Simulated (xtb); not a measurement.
H4O4Zr, SMILES [OH][Zr]([OH])([OH])[OH], multiplicity 1. All values are semi-empirical tight-binding results from xtb (GFN2-xTB unless named), good for trends rather than for accurate numbers. Coordinates come from a GFN2-xTB optimisation. The multiplicity is an assumed one; no other spin state was optimised. The isomer is the one that the SMILES or the coordinates give; other isomers of the formula were not compared. Other conformers were not sampled.

For metal compounds this method's bond lengths and energies can be far off.

Problem. Estimate the properties. (Estimate from the structure and the level; the computed values follow.)

Solution. 
| Quantity | Value |
|---|---|
| point group as xtb finds it | S4 |
| orbital gap | 4.87 eV |
| zero-point energy | 27.7 kcal/mol |
| G − E(el) at 298.15 K (modified RRHO) | 5.9 kcal/mol |
